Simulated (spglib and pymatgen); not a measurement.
KAgBr3: one structure

Here is the system:

```xyz
10
Lattice="3.8056 2.1972 5.9886 -3.8056 2.1972 5.9886 0.0000 -4.3944 5.9886" Properties=species:S:1:pos:R:3 pbc="T T T"
K      0.0000     0.0000     4.6294
K      0.0000     0.0000    13.6123
Ag     0.0000     0.0000     0.0861
Ag     0.0000     0.0000     9.0690
Br    -2.1112    -0.7247    10.5759
Br     1.6832    -1.4660    10.5759
Br     0.4279     2.1907    10.5759
Br    -0.4279    -2.2037     7.5816
Br    -1.6945     1.4724     7.5816
Br     2.1224     0.7312     7.5816
```

**Question.** Reduce this cell to its standard setting and name the space group.

**Answer.** Trigonal, point group 3m, Pearson symbol hR10; the primitive cell holds 10 atoms. Sites, in one of the equivalent choices of origin:

Space group R3c, hexagonal axes (No. 161); a = b = 7.6113 Å, c = 17.9658 Å, α = β = 90.00°, γ = 120.00°

```csv
atom,site,symmetry,x,y,z
K,6a,3.,0.0000,0.0000,0.2577
Ag,6a,3.,0.0000,0.0000,0.0048
Br,18b,1,0.1099,0.3324,0.0887
```

Structure: Materials Project mp-998553, relaxed with DFT. By spglib and pymatgen, symprec 0.01 Å.
